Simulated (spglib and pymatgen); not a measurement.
# Y4CdPd in F-43m

Space group F-43m (No. 216); a = b = c = 13.7344 Å, α = β = γ = 90.00°

```
atom  site  symmetry       x       y       z
----  ----  --------  ------  ------  ------
Y      16e       .3m  0.6459  0.6459  0.6459
Y      24f      2.mm  0.0000  0.0000  0.1900
Y      24g      2.mm  0.0652  0.2500  0.2500
Cd     16e       .3m  0.4184  0.4184  0.4184
Pd     16e       .3m  0.8555  0.8555  0.8555
```

**Question.** Decompose the zone-centre vibrations into irreducible representations and say which are IR or Raman active.

**Answer.** Point group -43m, 24 atoms in the primitive cell, 72 modes. Γ = 5A1 + 5E + 7T1 + 12T2. Acoustic: T2. IR active: 11T2. Raman active: 5A1 + 5E + 11T2. Silent: 7T1. (Labels as in phonopy's character tables, standard setting.)

Structure: Materials Project mp-1207818, relaxed with DFT. (spglib and pymatgen; tolerance 0.01 Å.)
